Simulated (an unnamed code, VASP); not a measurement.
# BN: VASP beside the unnamed code, part 2 of 2

One calculation is typed for both programs; each brings its own data sets and cutoff. How far apart do they land?

VASP 6.6.1 and the unnamed code.

So far. Step 2 (VASP: single point, PBEsol): The run ends at a pressure of 0.82 GPa. Step 3 (unnamed code: single point, PBEsol): The run ends at a pressure of 0.44 GPa.

**6. The unnamed code: single point, PBEsol, volume scaled by 1.015**

Level of this step: the unnamed code beside VASP: Kohn-Sham DFT, plane waves, PBEsol (unnamed code).

The same cell, functional, mesh and smearing now go to the unnamed code, which takes its cutoff from its data sets.

The structure compared here is the end of the VASP relaxation.

Contents of input.yaml:

```yaml
crystal:
  lattice:
    - [2.50627997, 0.0, 0.0]
    - [-1.25313999, 2.17050213, 0.0]
    - [0.0, 0.0, 7.01230959]
  atoms:
    - { symbol: "N", position: [0.66666667, 0.33333333, 0.25] }
    - { symbol: "N", position: [0.33333333, 0.66666667, 0.75] }
    - { symbol: B, position: [0.66666667, 0.33333333, 0.75] }
    - { symbol: B, position: [0.33333333, 0.66666667, 0.25] }
hamiltonian:
  xc: pbesol
  pseudopotentials: { kind: paw }
kpoints:
  mp_grid: { grid: [10, 10, 4] }
scf:
  occupations: { method: gaussian, width: 0.03 }
  n_extra_bands: 5
output:
  forces: true
  stress: true
  eigenvalues: true
```

On the command line:

```
$ dft run input.yaml --threads 2 --pin off --max-ram 4608MiB --backend cpu --events-out ev --progress --plain --runs-dir out
```

Numbers of over 12 decimals in the logs are rounded to 6 here.

The log of the run:

```text
[...]
Crystal: 4 atoms, lattice volume = 38.146 Å³
Basis set: ecut = 420 eV, 761 PW (Γ), exchange–correlation on 36×36×96 points (8 copies of the dense FFT grid, shifted against one another)
Bands: 13, of which v1, the nominal top of the filled ones, is band 8 counted from 1 (7 counted from 0)
Symmetry: 24 space group operations
[...]
k-points: 42 of 400
[...]
k-point 0: bands = [... 4 lower, 2.7780, 2.7780, 2.7987, 2.7987, 8.8622, 13.6102, 15.6088, 15.6088, ... 1 higher]
  k-point 1: bands = [... 4 lower, 2.7815, 2.7815, 2.7957, 2.7957, 9.4656, 12.6810, 15.6206, 15.6206, ... 1 higher]
  k-point 2: bands = [... 4 lower, 2.7890, 2.7890, 2.7890, 2.7890, 10.9590, 10.9590, 15.6488, 15.6488, ... 1 higher]
  k-point 41: bands = [... 4 lower, -2.7165, -2.7165, 3.8975, 3.8975, 8.8367, 8.8367, 15.9931, 15.9931, ... 1 higher]
[key lines of the parts left out:]
SCF converged after 6 iterations
Free energy (F): -1067.558576 eV
Fermi energy:    6.221515 eV
P = ⅓ Tr σ = -0.5150 GPa (-5.150 kbar)
```

Wall time 0.93 s (2 threads of Arm Neoverse V1, shared host); peak memory 0.28 GiB.

The run ends at a pressure of -0.52 GPa.

**7. Side by side**

Compared:

| quantity | unnamed code | VASP | difference |
| --- | --- | --- | --- |
| pressure (GPa) | -0.52 | -0.15 | -0.37 |
| pressure without the unnamed code's Pulay correction (GPa) | -1.10 | -0.15 | -0.95 |
| gap on the k mesh (eV) | 4.262 | 4.239 | +0.023 |

A gap on the mesh is an upper bound, since the band edges may lie between its points. The unnamed code's pressure holds a Pulay correction of 0.58 GPa; VASP's holds none.

**8. What the set-up changes**

Further runs change the set-up of one program: the unnamed code's method, potentials or start, or VASP's data sets, cutoff or form of LDA. The table gives the unnamed code less VASP for each quantity, since a change that brings one quantity closer may part another.

| run | pressure (GPa) | gap on the k mesh (eV) |
| --- | --- | --- |
| as above | -0.37 | 0.023 |
| unnamed code's all-electron LAPW method | -0.39 | 0.018 |

**9. VASP: relaxation, PBE**

This run makes the geometry at which the two programs are then compared. The cell compared in this pair holds 42.88 Å³, against 38.15 Å³ for the pair before.

Contents of INCAR:

```
SYSTEM = BN
PREC = Accurate
ENCUT = 520
EDIFF = 1E-06
NELM = 100
ISMEAR = 0
SIGMA = 0.03
LREAL = .FALSE.
ALGO = Normal
GGA = PE
NBANDS = 14
LORBIT = 11
LWAVE = .FALSE.
LCHARG = .FALSE.
KPAR = 8
IBRION = 2
NSW = 30
ISIF = 4
EDIFFG = -0.01
```

Contents of POSCAR:

```
BN
1.0
    2.5254578591      0.0000000000      0.0000000000
   -1.2627289295      2.1871106622      0.0000000000
    0.0000000000      0.0000000000      7.7639852690
N B
2 2
Direct
    0.6666666667      0.3333333333      0.2500000000
    0.3333333333      0.6666666667      0.7500000000
    0.6666666667      0.3333333333      0.7500000000
    0.3333333333      0.6666666667      0.2500000000
```

Contents of KPOINTS:

```
Automatic mesh
0
Gamma
10 10 4
0 0 0
```

Potentials, in the order of the species: N and B (PBE family, release 64).

On the command line:

```
$ mpirun -np 8 vasp_std
```

The log of the run:

```text
[banner, memory and clock lines left out]
running    8 mpi-ranks, on    1 nodes
[...]
[... a notice as in an earlier step ...]

 LDA part: xc-table for (Slater+PW92), standard interpolation
 POSCAR, INCAR and KPOINTS ok, starting setup
[...]
entering main loop
       N       E                     dE             d eps       ncg     rms          rms(c)
DAV:   1     0.645076623289E+02    0.64508E+02   -0.80292E+03  1176   0.104E+03
DAV:   2    -0.339382998851E+02   -0.98446E+02   -0.88286E+02  1634   0.236E+02
DAV:   3    -0.387065500120E+02   -0.47683E+01   -0.47364E+01  1572   0.547E+01
DAV:   4    -0.387562679728E+02   -0.49718E-01   -0.49703E-01  1380   0.615E+00
[...]
DAV:  11    -0.351922173596E+02   -0.19548E-03   -0.15791E-04  1392   0.108E-01    0.267E-02
DAV:  12    -0.351922283851E+02   -0.11026E-04   -0.35135E-05  1278   0.448E-02    0.417E-03
DAV:  13    -0.351922286395E+02   -0.25434E-06   -0.14940E-06  1242   0.989E-03
   1 F= -.35192229E+02 E0= -.35192229E+02  d E =-.351922E+02
[...]
N       E                     dE             d eps       ncg     rms          rms(c)
DAV:   1    -0.352172914659E+02   -0.25063E-01   -0.81561E-01  1194   0.709E+00    0.578E-01
DAV:   2    -0.352047033260E+02    0.12588E-01   -0.13908E-02  1368   0.932E-01    0.330E-01
DAV:   3    -0.351987618448E+02    0.59415E-02   -0.10238E-02  1428   0.698E-01    0.823E-02
DAV:   4    -0.351986951061E+02    0.66739E-04   -0.53330E-04  1368   0.205E-01    0.261E-02
DAV:   5    -0.351986878174E+02    0.72886E-05   -0.17995E-04  1446   0.103E-01    0.255E-02
DAV:   6    -0.351986835105E+02    0.43069E-05   -0.29931E-05  1296   0.489E-02    0.432E-03
DAV:   7    -0.351986851400E+02   -0.16295E-05   -0.58560E-06  1428   0.198E-02    0.457E-03
DAV:   8    -0.351986849599E+02    0.18010E-06   -0.40559E-07   810   0.560E-03
   2 F= -.35198685E+02 E0= -.35198685E+02  d E =-.645632E-02
 trial-energy change:   -0.006456  1 .order   -0.006468   -0.012576   -0.000360
 step:   1.0295(harm=  1.0295)  dis= 0.00000  next Energy=   -35.198702 (dE=-0.647E-02)
 reached required accuracy - stopping structural energy minimisation
```

Parts of OUTCAR (step 9):

```text
  Total        0.0023684      0.0023684      0.0382106      0.0000000     -0.0000000      0.0000000
  in kB        0.0884862      0.0884862      1.4275742      0.0000000     -0.0000000      0.0000000
  external PRESSURE =       0.5348489 kB  Pullay stress =       0.0000000 kB

 POSITION                                       TOTAL-FORCE (eV/Angst)
 -----------------------------------------------------------------------------------
      1.25641      0.72539      1.96056         0.000000     -0.000000      0.000000
     -0.00000      1.45078      5.88169        -0.000000      0.000000      0.000000
      1.25641      0.72539      5.88169         0.000000     -0.000000      0.000000
     -0.00000      1.45078      1.96056        -0.000000      0.000000      0.000000
 -----------------------------------------------------------------------------------
    total drift:                                0.000000     -0.000000      0.000000

  FREE ENERGIE OF THE ION-ELECTRON SYSTEM (eV)
  ---------------------------------------------------
  free  energy   TOTEN  =       -35.1986849599 eV

  energy  without entropy=      -35.1986849599  energy(sigma->0) =      -35.19868496

[... 2 parts as in an earlier step ...]

[... 2 further parts left out ...]
[key lines of the parts left out:]
E-fermi :   1.0605
```

**10. The unnamed code: single point, PBE, volume scaled by 1.015**

The same cell, functional, mesh and smearing now go to the unnamed code, which takes its cutoff from its data sets.

The structure compared here is the end of the VASP relaxation.

input.yaml, the sections that differ from step 6:

```yaml
crystal:
  lattice:
    - [2.51282351, 0.0, 0.0]
    - [-1.25641176, 2.176169, 0.0]
    - [0.0, 0.0, 7.84225537]
  atoms:
    - { symbol: "N", position: [0.66666667, 0.33333333, 0.25] }
    - { symbol: "N", position: [0.33333333, 0.66666667, 0.75] }
    - { symbol: B, position: [0.66666667, 0.33333333, 0.75] }
    - { symbol: B, position: [0.33333333, 0.66666667, 0.25] }
hamiltonian:
  xc: pbe
  pseudopotentials: { kind: paw }
# kpoints, scf, output: as in step 6
```

On the command line:

```
$ dft run input.yaml --threads 2 --pin off --max-ram 4608MiB --backend cpu --events-out ev --progress --plain --runs-dir out
```

The log of the run:

```text
[...]
Crystal: 4 atoms, lattice volume = 42.884 Å³
Basis set: ecut = 420 eV, 813 PW (Γ), exchange–correlation on 36×36×108 points (8 copies of the dense FFT grid, shifted against one another)
Bands: 13, of which v1, the nominal top of the filled ones, is band 8 counted from 1 (7 counted from 0)
Symmetry: 24 space group operations
[...]
k-points: 42 of 400
[...]
k-point 0: bands = [... 4 lower, 1.7374, 1.7374, 1.7440, 1.7440, 7.6356, 11.4776, 13.8225, 14.6071, ... 1 higher]
  k-point 1: bands = [... 4 lower, 1.7383, 1.7383, 1.7422, 1.7422, 8.0557, 10.5931, 14.3978, 14.6108, ... 1 higher]
  k-point 2: bands = [... 4 lower, 1.7398, 1.7398, 1.7398, 1.7398, 9.1667, 9.1667, 14.6207, 14.6207, ... 1 higher]
  k-point 41: bands = [... 4 lower, -3.7251, -3.7251, 2.8995, 2.8995, 7.8855, 7.8855, 15.2034, 15.2034, ... 1 higher]
[key lines of the parts left out:]
SCF converged after 6 iterations
Free energy (F): -1084.858651 eV
Fermi energy:    5.297723 eV
P = ⅓ Tr σ = -0.0677 GPa (-0.677 kbar)
```

Wall time 0.95 s (2 threads); peak memory 0.29 GiB; 1.6 s of CPU time.

The run ends at a pressure of -0.07 GPa.

**11. Comparison**

The two programs side by side:

| quantity | unnamed code | VASP | difference |
| --- | --- | --- | --- |
| pressure (GPa) | -0.07 | 0.05 | -0.12 |
| pressure without the unnamed code's Pulay correction (GPa) | -0.57 | 0.05 | -0.62 |
| gap on the k mesh (eV) | 4.591 | 4.579 | +0.012 |

A gap on the mesh is an upper bound, since the band edges may lie between its points. The unnamed code's pressure holds a Pulay correction of 0.50 GPa; VASP's holds none.

**12. Further runs**

Further runs change the set-up of one program: the unnamed code's method, potentials or start, or VASP's data sets, cutoff or form of LDA. The table gives the unnamed code less VASP for each quantity, since a change that brings one quantity closer may part another.

| run | pressure (GPa) | gap on the k mesh (eV) |
| --- | --- | --- |
| as above | -0.12 | 0.012 |
| unnamed code's all-electron LAPW method | -0.16 | 0.0061 |

The further unnamed-code run took 16 s on 2 threads of Arm Neoverse V1, shared host.

**13. Outcome**

| Property | Result |
| --- | --- |
| difference in gap on the k mesh (single point, PBEsol) | 0.024 eV |
| difference in gap on the k mesh (single point, PBEsol, volume scaled by 1.015) | 0.023 eV |
| difference in gap on the k mesh (single point, PBE, volume scaled by 1.015) | 0.012 eV |

**Reading.** The difference in gap on the k mesh is 0.024 eV (single point, PBEsol), within the 0.08 eV picked in this series as the mark of a large difference. For single point, PBEsol, volume scaled by 1.015, no further run moves any of the tabulated differences by more than a quarter of its size. Single point, PBE, volume scaled by 1.015, the unnamed code's all-electron LAPW method: the difference in pressure goes from -0.12 to -0.16 GPa; the difference in gap on the k mesh goes from 0.012 to 0.0061 eV. 5 further runs of this series are not shown here. Such differences can come from data sets, numerical settings and the points named under the comparisons, not from the functional's error against experiment.

[Lines on the potential files, build, host, timing and source positions are cut from VASP's logs without a mark.]

[Logs are printed without paths, hosts, clocks, repeated set-up lines and the standing remarks that a program may print on its own settings, such as how far it seeks lower states.]

[Hosts, paths, dates, database ids (printed as entryN), source tags and the programs' standing remarks are cut or masked in the printed files.]
